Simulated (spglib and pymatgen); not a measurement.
Tb$_{2}$Mn$_{12}$P$_{7}$: one structure

A powder of Tb₂Mn₁₂P₇ is hexagonal.

Simulated powder pattern, Cu Kα, λ = 1.54184 Å (kinematic, ideal powder, no thermal factors, no anomalous dispersion; the 18 strongest lines at most, above 1 %, up to 2θ = 90°):

| 2θ (°) | I/Imax (%) |
|---|---|
| 10.97 | 6.4 |
| 27.09 | 14 |
| 29.29 | 9.7 |
| 33.32 | 12 |
| 33.34 | 7.5 |
| 38.67 | 13 |
| 38.68 | 100 |
| 40.31 | 9.5 |
| 41.92 | 7.3 |
| 44.95 | 8.4 |
| 47.85 | 13 |
| 50.65 | 16 |
| 51.95 | 17 |
| 55.84 | 11 |
| 63.14 | 6.2 |
| 66.60 | 8.8 |
| 75.49 | 11 |
| 87.20 | 8.8 |

Q: Assign Miller indices and find the cell.

A: Centring P, a = b = 9.315 Å, c = 3.605 Å, α = β = 90.00°, γ = 120.00°. Lines: 10.97° (1 0 -1 0), 27.09° (1 0 -1 1), 29.29° (1 2 -3 0)+(2 1 -3 0), 33.32° (3 0 -3 0), 33.34° (2 0 -2 1), 38.67° (2 2 -4 0), 38.68° (1 2 -3 1)+(2 1 -3 1), 40.31° (3 1 -4 0)+(1 3 -4 0), 41.92° (3 0 -3 1), 44.95° (4 0 -4 0), 47.85° (1 3 -4 1)+(3 1 -4 1), 50.65° (0002), 51.95° (4 1 -5 0)+(1 4 -5 0), 55.84° (2 3 -5 1)+(3 2 -5 1), 63.14° (5 0 -5 1), 66.60° (4 2 -6 1)+(2 4 -6 1), 75.49° (4 1 -5 2)+(1 4 -5 2), 87.20° (1 2 -3 3)+(2 1 -3 3). The structure behind the pattern has space group P-6 (No. 174); the lines alone need not fix it.

Coordinates from mp-1191573 of the Materials Project (computed, not measured). By spglib and pymatgen, symprec 0.01 Å.
